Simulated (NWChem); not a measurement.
Isomers of C2H5ClOSi, each optimised at B3LYP/6-31G* with NWChem, gas phase unless a solvent is named. Flexible species stand in one conformer each, which need not be the lowest. Pople sets run with spherical d functions. Relative energies count from the lowest isomer at each level and are electronic, without zero-point energy, on those geometries.

A: C=C(Cl)[SiH2]O
B: O1CC[Si@H]1Cl
C: CC(=O)[SiH2]Cl
D: C1OC[SiH]1Cl

Task: Which isomer is lowest, and do the levels agree? Levels: B3LYP/6-31G*; PBE/def2-TZVP; B3LYP/def2-TZVP; r2SCAN/def2-TZVP; CAM-B3LYP/def2-TZVP; BLYP/def2-TZVP; PW6B95/def2-TZVP.

Result: All put B lowest.
```
quantity                                            A    B     C     D
-----------------------------------------------  ----  ---  ----  ----
relative energy, B3LYP/6-31G* (kcal/mol)         33.5  0.0  18.1  39.0
relative energy, PBE/def2-TZVP (kcal/mol)        30.5  0.0  21.1  38.6
relative energy, B3LYP/def2-TZVP (kcal/mol)      27.5  0.0  20.3  40.8
relative energy, r2SCAN/def2-TZVP (kcal/mol)     31.0  0.0  23.7  41.4
relative energy, CAM-B3LYP/def2-TZVP (kcal/mol)  30.0  0.0  23.1  42.0
relative energy, BLYP/def2-TZVP (kcal/mol)       24.6  0.0  16.5  38.8
relative energy, PW6B95/def2-TZVP (kcal/mol)     31.8  0.0  24.5  41.4
```
